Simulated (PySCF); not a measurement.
BrGeH3Zn. Atoms are numbered in the order given.

```xyz
6

Zn     0.0000     0.0000    -0.0567
Br     0.0000     0.0000    -2.3214
Ge     0.0000     0.0000     2.3216
H      1.2531     0.7235     2.8855
H     -1.2531     0.7235     2.8855
H      0.0000    -1.4469     2.8855
```
Charge 0, spin multiplicity 1.

Geometry: PBE-D3(BJ)/def2-SVP. The structure was generated by enumeration; whether it is a known compound was not checked.

The numbers are results of PBE-D3(BJ)/def2-SVP in PySCF 2.14.0, not measurements.

Frequencies are harmonic and unscaled.

Modes within 1.5 cm⁻¹ of each other (mostly degenerate sets) share a row, with their intensities summed.

```tsv
mode	ν (cm⁻¹)	IR (km/mol)	moving atoms (share of kinetic energy)
1–2	67	7.6	Zn 68 %, Br 15 %, Ge 12 %
3	183	4.8	Ge 55 %, Br 42 %
4	347	34.5	Zn 70 %, Br 22 %, Ge 8 %
5–6	402	6.7	H 93 %
7	755	235.3	H 97 %
8–9	854	50.5	H 99 %
10	2062	71.9	H 100 %
11–12	2078	195.3	H 98 %
```
